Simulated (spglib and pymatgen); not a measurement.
```
CELL_PARAMETERS angstrom
      6.53108    -3.12261     0.00000
      6.53108     3.12261     0.00000
     -2.66014     0.00000     7.40206
ATOMIC_POSITIONS crystal
  K  0.50777 0.50777 0.79458
  K  0.49223 0.49223 0.20542
  K  0.82625 0.82625 0.27023
  K  0.17375 0.17375 0.72977
  Mo 0.84946 0.84946 0.79155
  Mo 0.15054 0.15054 0.20845
  S  0.67885 0.67885 0.58753
  S  0.32115 0.32115 0.41247
  O  0.94775 0.94775 0.67975
  O  0.05225 0.05225 0.32025
  O  0.63026 0.10214 0.92793
  O  0.36974 0.89786 0.07207
  O  0.89786 0.36974 0.07207
  O  0.10214 0.63026 0.92793
```

**Question.** Give it as an XYZ file.

**Answer.** 
```xyz
14
Lattice="6.5311 -3.1226 0.0000 6.5311 3.1226 0.0000 -2.6601 0.0000 7.4021" Properties=species:S:1:pos:R:3 pbc="T T T"
K      4.5189     0.0000     5.8815
K      5.8831     0.0000     1.5205
K     10.0738     0.0000     2.0003
K      0.3283     0.0000     5.4018
Mo     8.9902     0.0000     5.8591
Mo     1.4119     0.0000     1.5430
S      7.3043     0.0000     4.3489
S      3.0977     0.0000     3.0531
O     10.5714     0.0000     5.0316
O     -0.1694     0.0000     2.3705
O      2.3149    -1.6491     6.8686
O      8.0871     1.6491     0.5335
O      8.0871    -1.6491     0.5335
O      2.3149     1.6491     6.8686
```

Coordinates from mp-1104220 of the Materials Project (computed, not measured). (spglib and pymatgen; tolerance 0.01 Å.)
